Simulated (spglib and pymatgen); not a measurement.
This cell was written in a non-standard basis with a shifted origin.

```yaml
crystal:
  lattice:
    - [-4.18043, -2.83964, -5.53963]
    - [-1.10234, -1.62698, 8.43251]
    - [-9.64040, -0.50351, 7.53313]
  atoms:
    - { symbol: Ge, position: [0.04405, 0.81291, 0.70282] }
    - { symbol: Ge, position: [0.63505, 0.60841, 0.55192] }
    - { symbol: Ge, position: [0.63505, 0.91021, 0.55192] }
    - { symbol: Ge, position: [0.64765, 0.12731, 0.69022] }
    - { symbol: Ge, position: [0.05665, 0.03001, 0.84112] }
    - { symbol: Ge, position: [0.34585, 0.96381, 0.34742] }
    - { symbol: Ge, position: [0.64765, 0.41651, 0.40102] }
    - { symbol: Ge, position: [0.05665, 0.33181, 0.84112] }
    - { symbol: Ge, position: [0.34585, 0.97641, 0.04562] }
    - { symbol: Ge, position: [0.34585, 0.67461, 0.34742] }
    - { symbol: Ge, position: [0.34585, 0.26561, 0.04562] }
    - { symbol: Ge, position: [0.04405, 0.52371, 0.99202] }
    - { symbol: La, position: [0.34585, 0.47011, 0.19652] }
    - { symbol: Pt, position: [0.84585, 0.97011, 0.69652] }
    - { symbol: Pt, position: [0.84585, 0.97011, 0.19652] }
    - { symbol: Pt, position: [0.84585, 0.47011, 0.19652] }
    - { symbol: Pt, position: [0.84585, 0.47011, 0.69652] }
```

Task: Find the space group, the conventional cell and the occupied Wyckoff positions.

Result: Cubic, point group m-3, Pearson symbol cI34; the primitive cell holds 17 atoms. Sites, in one of the equivalent choices of origin:

Space group Im-3 (No. 204); a = 8.6585 Å, b = 8.6585 Å, c = 8.6585 Å, α = 90.00°, β = 90.00°, γ = 90.00°

```tsv
atom	site	symmetry	x	y	z
La	2a	m-3.	0.0000	0.0000	0.0000
Ge	24g	m..	0.0000	0.3554	0.1509
Pt	8c	.-3.	0.2500	0.2500	0.2500
```

The structure is the DFT-relaxed one (GGA, GGA+U or r2SCAN) of Materials Project entry mp-1188305. (spglib and pymatgen; tolerance 0.01 Å.)
